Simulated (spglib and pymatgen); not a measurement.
Simulated powder pattern, Cu Kα, λ = 1.54184 Å (kinematic, ideal powder, no thermal factors, no anomalous dispersion; the 14 strongest lines at most, above 1 %, up to 2θ = 90°):

| 2θ (°) | I/Imax (%) |
|---|---|
| 30.49 | 20 |
| 33.96 | 72 |
| 34.96 | 6.1 |
| 35.25 | 100 |
| 43.66 | 59 |
| 47.05 | 8.9 |
| 49.54 | 29 |
| 56.44 | 33 |
| 62.88 | 13 |
| 63.45 | 19 |
| 68.13 | 21 |
| 73.96 | 7.3 |
| 74.71 | 21 |
| 89.90 | 12 |

Q: Which structure gives this pattern?
A) Sm2Ga5Cu3, P-4m2 (No. 115), a = b = 4.1467 Å, c = 10.2668 Å, α = β = γ = 90.00°
B) SmGa3Cu, I-4m2 (No. 119), a = b = 4.1160 Å, c = 10.5865 Å, α = β = γ = 90.00°
C) Sm2GaNi2, Immm (No. 71), a = 4.2363 Å, b = 5.3605 Å, c = 8.3768 Å, α = β = γ = 90.00°
D) Sm2Ga3Cu, P3m1 (No. 156), a = b = 4.3776 Å, c = 7.4956 Å, α = β = 90.00°, γ = 120.00°

A: A, Sm2Ga5Cu3, P-4m2 (No. 115), a = b = 4.1467 Å, c = 10.2668 Å, α = β = γ = 90.00°

Other candidates: Sm2GaNi2, DFT-relaxed, Materials Project mp-1206871; SmGa3Cu, DFT-relaxed, Materials Project mp-1219014; Sm2Ga3Cu, DFT-relaxed, Materials Project mp-1219195.

Coordinates from mp-1219222 of the Materials Project (computed, not measured). (spglib and pymatgen; tolerance 0.01 Å.)
